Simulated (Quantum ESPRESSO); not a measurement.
```
CaSrI4
1.0
    5.39829    -5.40019     0.00000
    5.39829     5.40019     0.00000
    0.00000     0.00000     4.78773
Sr Ca I
1 1 4
Direct
  0.00000   0.00000   0.00000
  0.50000   0.50000   0.50000
  0.20730   0.20730   0.50000
  0.79270   0.79270   0.50000
  0.69224   0.30776   0.00000
  0.30776   0.69224   0.00000
```
The cell comes from the Materials Project (a computed structure). It is SrCaI4 in Cmmm; whether this form has been observed was not checked. Stability against distortions was not tested.

A lattice sum over point charges, one formal value an element (Sr +2, Ca +2, I -1), with no Sternheimer factor, costs far less than a self-consistent run. Taken along the main axis of each site's self-consistent tensor, it gives:

| site | V along that axis, point charges (a.u.) |
|---|---|
| Sr (atom 1) | -0.002 |
| Ca (atom 2) | 0.001 |
| I2 (atoms 5, 6) | -0.022 |

Task: How do the values of the PAW reconstruction of the field gradient on a scalar-relativistic PBE ground state (a modified build of Quantum ESPRESSO, JTH datasets) compare?

Result: 
```json
[
 {"site": "Sr", "Vzz, PAW (a.u.)": "0.117", "PAW over point charges": "–"},
 {"site": "Ca", "Vzz, PAW (a.u.)": "-0.059", "PAW over point charges": "–"},
 {"site": "I2", "Vzz, PAW (a.u.)": "-2.051", "PAW over point charges": "93"}
]
```
  Cores are frozen. Sr, Ca, I had no test against all-electron runs. Spin–orbit coupling is left out, a limit on I. Where η passes 0.9 the sign of Vzz means little.
